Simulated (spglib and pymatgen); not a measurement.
**Zn2Ag in P6₃/mmc**

Space group P6₃/mmc (No. 194); a = b = 5.095 Å, c = 8.048 Å, α = β = 90.00°, γ = 120.00°

| atom | site | symmetry | x | y | z |
|---|---|---|---|---|---|
| Zn | 2a | -3m. | 0.0000 | 0.0000 | 0.0000 |
| Zn | 6h | mm2 | 0.3433 | 0.1716 | 0.2500 |
| Ag | 4f | 3m. | 0.3333 | 0.6667 | 0.0618 |

Decompose the zone-centre vibrations into irreducible representations and say which are IR or Raman active.

Point group 6/mmm, 12 atoms in the primitive cell, 36 modes. Γ = 2A1g + A2g + 2B1g + 2E1g + 3E2g + 3A2u + B1u + 3B2u + 4E1u + 3E2u. Acoustic: A2u + E1u. IR active: 2A2u + 3E1u. Raman active: 2A1g + 2E1g + 3E2g. Silent: A2g + 2B1g + B1u + 3B2u + 3E2u. (Labels as in phonopy's character tables, standard setting.)

Can this crystal be polar, piezoelectric or chiral, and how many independent tensor components has it?


| Quantity | Value |
|---|---|
| Point group | 6/mmm |
| Centre of inversion | yes |
| Chiral (Sohncke) group | no |
| Spontaneous polarisation | forbidden |
| Dielectric tensor | 2 independent; non-zero ε11, ε22, ε33 |
| Piezoelectric tensor | all zero |
| Elastic tensor | 5 independent; non-zero C11, C12, C13, C22, C23, C33, C44, C55, C66 |

(Cartesian frame: a along x, b in the xy plane; Voigt indices.)

Structure: Materials Project mp-1093999, relaxed with DFT. By spglib and pymatgen, symprec 0.01 Å.
